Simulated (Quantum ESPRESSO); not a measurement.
Quantum ESPRESSO 7.5, DFT, PBE, plane waves, SSSP 1.1.2 efficiency PBE: wurtzite AlN, atoms displaced (Al10N10), 20 atoms. Basis and mesh were picked for this test and aren't claimed converged.

* **cell**: 3.11, 3.11, 24.91 Å; 90, 90, 120°
* **distance to the nearest atom**: 1.81 to 1.90 Å
* **task**: scf
* **k mesh**: 5×5×1
* **ecutwfc**: 45 Ry
* **ecutrho**: 360 Ry
* **occupations**: fixed
* **conv_thr**: 2e-08 Ry
* **tprnfor**: true
* **tstress**: false
* **k-point pools (-nk)**: 8
* **diagonalization**: david (default)
* **mixing_mode**: plain (default)
* **mixing_beta**: 0.7 (default)
* **mixing_ndim**: 8 (default)
* **k-points computed**: 13
* **bands**: 40
* **electrons**: 80
* **G-vectors of the density**: 162483
* **FFT grid**: 36×36×288

One run each. The counts of a restarted run leave out the earlier run.

All on 8 ranks. Base settings, kept where nothing else is said: startingwfc = atomic+random (default), startingpot = atomic (default), start = no earlier run (default). The settings tried:
- startingwfc = file, start = orbitals of a run with one atom 0.03 Å away
- startingwfc = random
- startingwfc = atomic
- startingwfc = file, startingpot = file, start = density and orbitals of a run with one atom 0.03 Å away
- the base settings
- startingpot = file, start = density of a run with one atom 0.03 Å away

Problem. Name the extremes by SCF iterations: fewest, most, and any that don't converge.

Solution. Fewest SCF iterations: startingpot = file, start = density of a run with one atom 0.03 Å away (7); startingwfc = file, startingpot = file, start = density and orbitals of a run with one atom 0.03 Å away (7). Most among those that reach the base run's result: startingwfc = random (18); startingwfc = atomic (17); the base settings (16). All converged.

```csv
setting,SCF iterations,end
"startingpot = file, start = density of a run with one atom 0.03 Å away",7,converged
"startingwfc = file, startingpot = file, start = density and orbitals of a run with one atom 0.03 Å away",7,converged
"startingwfc = file, start = orbitals of a run with one atom 0.03 Å away",14,converged
the base settings,16,converged
startingwfc = atomic,17,converged
startingwfc = random,18,converged
```
